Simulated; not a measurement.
Input for the program: U-CCSD(T)/cc-pV(D+d)Z on SiF, 2S+1 = 2, a point of a bond scan (R = 3.238 Å). Files ending in .json are basis or fitting sets from the Basis Set Exchange.

Input for the program:
```yaml
crystal:
  periodic: [false, false, false]
  atoms:
    - {symbol: Si, position_ang: [-0.00000000, -0.00000000, -0.63347173]}
    - {symbol: F, position_ang: [0.00000000, 0.00000000, 2.60427267]}
basis:
  gaussian:
    orbitals: cc-pV_D+d_Z.json
magnetization: {spin_polarized: true, initial_magnetization: 1}
correlation: {method: ccsd_t, electrons: outside_noble_gas}
scf: {omitted_lower_state_checks: [cluster_reference]}
```

Problem. Predict the final total energy.

Solution. -388.4528 hartree (reference determinant -388.2274, T1 diagnostic 0.042). Its determinant has ⟨S²⟩ = 1.73, a mixture of spin states.

Problem. How many basis functions does it have, and what does it roughly cost on one machine?

Solution. 37 functions; about 5 core-seconds (a rough figure).
